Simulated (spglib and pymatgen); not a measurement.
Simulated powder pattern, Fe Kα, λ = 1.93735 Å (kinematic, ideal powder, no thermal factors, no anomalous dispersion; the 14 strongest lines at most, above 1 %, up to 2θ = 90°):

| 2θ (°) | I/Imax (%) |
|---|---|
| 28.48 | 2.1 |
| 28.53 | 4.5 |
| 40.67 | 25 |
| 40.75 | 100 |
| 40.91 | 25 |
| 58.93 | 15 |
| 59.06 | 29 |
| 68.92 | 1.1 |
| 74.07 | 30 |
| 74.23 | 9.8 |
| 74.40 | 18 |
| 88.05 | 4.5 |
| 88.27 | 18 |
| 88.69 | 4.3 |

Q: Which structure gives this pattern?
A) SrHfO3, Cmcm (No. 63), a = 8.1114 Å, b = 8.2005 Å, c = 8.1593 Å, α = β = γ = 90.00°
B) SrRuO3, Pnma (No. 62), a = 5.5433 Å, b = 7.8766 Å, c = 5.5752 Å, α = β = γ = 90.00°
C) SrH2O2, Pnma (No. 62), a = 9.8384 Å, b = 3.9130 Å, c = 6.0106 Å, α = β = γ = 90.00°
D) SrHfO3, Pnma (No. 62), a = 5.7770 Å, b = 8.1407 Å, c = 5.7605 Å, α = β = γ = 90.00°

A: B, SrRuO3, Pnma (No. 62), a = 5.5433 Å, b = 7.8766 Å, c = 5.5752 Å, α = β = γ = 90.00°

Other candidates: SrHfO3, DFT-relaxed, Materials Project mp-3378; SrHfO3, DFT-relaxed, Materials Project mp-4673; SrH2O2, DFT-relaxed, Materials Project mp-27425.

Structure: Materials Project mp-22390, relaxed with DFT. Analysis: spglib and pymatgen, 0.01 Å.
